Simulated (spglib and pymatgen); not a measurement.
Space group P2₁/m (No. 11); a = 4.441 Å, b = 3.935 Å, c = 6.414 Å, α = γ = 90.00°, β = 107.49°

```tsv
atom	site	symmetry	x	y	z
La	2e	m	0.6691	0.2500	0.3068
H	2e	m	0.0185	0.2500	0.9272
O	2e	m	0.2401	0.2500	0.4620
O	2e	m	0.2407	0.2500	0.9394
```

**Question.** Decompose the zone-centre vibrations into irreducible representations and say which are IR or Raman active.

**Answer.** Point group 2/m, 8 atoms in the primitive cell, 24 modes. Γ = 8Ag + 4Bg + 4Au + 8Bu. Acoustic: Au + 2Bu. IR active: 3Au + 6Bu. Raman active: 8Ag + 4Bg. Silent: none. (Labels as in phonopy's character tables, standard setting.)

The structure is the DFT-relaxed one (GGA, GGA+U or r2SCAN) of Materials Project entry mp-626724. (spglib and pymatgen; tolerance 0.01 Å.)
